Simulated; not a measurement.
Spectroscopic constants of GeS+, multiplicity 2 (lowest of 2S+1 = 2, 4 at CCSD(T)/def2-TZVPP on PBE0 minima; our sources give no spin for the ground state, which may be another). No spin–orbit coupling. Ge is treated without relativity.

Seven points along R, fitted to fifth degree in 1/R; most abundant isotopes. Runs in def2 and cc sets follow the lowest solution found near the PBE0 minimum.

Correlated levels freeze the inner cores; with def2 sets outer-core shells near the valence are correlated too.

Programs: an electronic-structure code. Each number belongs to the level named beside it.

Q: What bond length and harmonic frequency does r2SCAN/def2-TZVPP give?

A: r_e = 2.169 Å, ω_e = 457 cm⁻¹.

Q: What bond length and harmonic frequency does PBE0/def2-TZVPP give?

A: r_e = 2.167 Å, ω_e = 463 cm⁻¹.

Q: What bond length and harmonic frequency does CCSD(T)/def2-TZVPP give?

A: r_e = 2.172 Å, ω_e = 459 cm⁻¹.
